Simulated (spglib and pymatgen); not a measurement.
Film: ZrOs2, P6₃/mmc (No. 194), a = b = 5.2088 Å, c = 8.5884 Å, α = β = 90.00°, γ = 120.00°.

Substrate: Pt, Fm-3m (No. 225), a = b = c = 3.9432 Å, α = β = γ = 90.00°; face (111).

Question: Find a small coincidence cell for low-index faces of ZrOs2 on Pt (111), and its misfit.

Answer: This is not unique; one that fits is lattice matching after Zur and McGill, cells up to 250 Å², about 3 % in length and 1 % in angle, strain as put on the film; geometry alone, chemistry at the interface ignored.

```csv
film face,film meshes,substrate meshes,area (Å²),side 1 (Å),side 2 (Å),angle (°),strain 1 (%),strain 2 (%)
(001),7,25,168.3,13.94,13.94,60.0,+1.2,+1.2
(100),none,–,–,–,–,–,–,–
(110),3,34,228.9,12.15,19.52,74.8,-2.4,+0.6
(101),none,–,–,–,–,–,–,–
```

Pt: Coordinates from mp-126 of the Materials Project (computed, not measured).

The structure is the DFT-relaxed one (GGA, GGA+U or r2SCAN) of Materials Project entry mp-570684. (spglib and pymatgen; tolerance 0.01 Å.)
